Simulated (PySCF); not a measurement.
H₂I₂Si, singlet, geometry from GFN2-xTB (core potentials on I). Base run: MN15/def2-SV(P) (PySCF).

Input for PySCF:
```python
from pyscf import gto, scf, dft

mol = gto.M(
    atom='''
Si    0.002634   -1.216154    0.045901
I     2.007834    0.202067   -0.015650
I    -2.008692    0.193985    0.000701
H     0.009188   -1.936042    1.300149
H    -0.000602   -2.028559   -1.150513
''',
    basis='def2-sv(p)',
    ecp={'I': 'def2-sv(p)'},
    charge=0,
    spin=0,
    verbose=4,
)

mf = dft.RKS(mol)
mf.xc = 'mn15'
mf.kernel()
mf.analyze()
```

Each row names what was changed in the base input (with any setting that the change needs).

```csv
change,ΔE vs base (µEh),grid points,electrons on the grid
base,0.0,82712,66.00000
"grids.atom_grid = (99, 590)",-1.0,153992,66.00000
"grids.atom_grid = (150, 974)",6.8,383536,66.00000
grids.radi_method = mura_knowles,-0.6,75216,66.00000
grids.radi_method = gauss_chebyshev,-2.6,79640,66.00000
grids.level = 2,34.9,50760,65.99999
grids.prune = dft.gen_grid.treutler_prune,1.7,79008,66.00000
grids.level = 5,7.5,184280,66.00000
"grids.atom_grid = (75, 302)",35.0,69768,65.99999
grids.level = 4,4.6,123512,66.00000
grids.level = 7,7.9,367128,66.00000
```
